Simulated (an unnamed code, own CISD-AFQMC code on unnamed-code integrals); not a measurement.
H2B2O, SMILES `[H]/B=B/O` (charge 0, multiplicity 1).

Cartesian coordinates (Å):
```xyz
5

B      1.2967     0.0084     0.3012
B     -0.1856    -0.1272     0.0424
O     -1.4614    -0.3115    -0.2379
H      2.4346     0.1493     0.5313
H     -2.0842     0.2810     0.2049
```
Charge 0, multiplicity 1.

Frozen-core energies in cc-pVDZ from the unnamed code at a geometry from B3LYP-D3(BJ)/def2-TZVP; the HF reference has <S^2> = 0.00 (restricted, and unstable towards unrestricted orbitals) and the T1 diagnostic is 0.018.

```csv
level,energy (Ha)
HF,-125.30926
MP2,-125.63695
CCSD,-125.66748
CCSD(T),-125.67822
```

Estimate the energies of CCSDT, CCSDT(Q), phaseless AFQMC, CISD trial (own CISD-AFQMC code on the unnamed code integrals; ±0.39 mHa) and CCSDTQ, and give each level's difference from CCSDTQ.


```csv
level,energy (Ha),difference from CCSDTQ (mHa)
MP2,-125.63695,44.29
CCSD,-125.66748,13.77
CCSD(T),-125.67822,3.03
CCSDT,-125.67993,1.32
CCSDT(Q),-125.68124,0.01
"phaseless AFQMC, CISD trial (own CISD-AFQMC code on the unnamed code integrals; ±0.39 mHa)",-125.68075,0.49
CCSDTQ,-125.68125,0.00
```
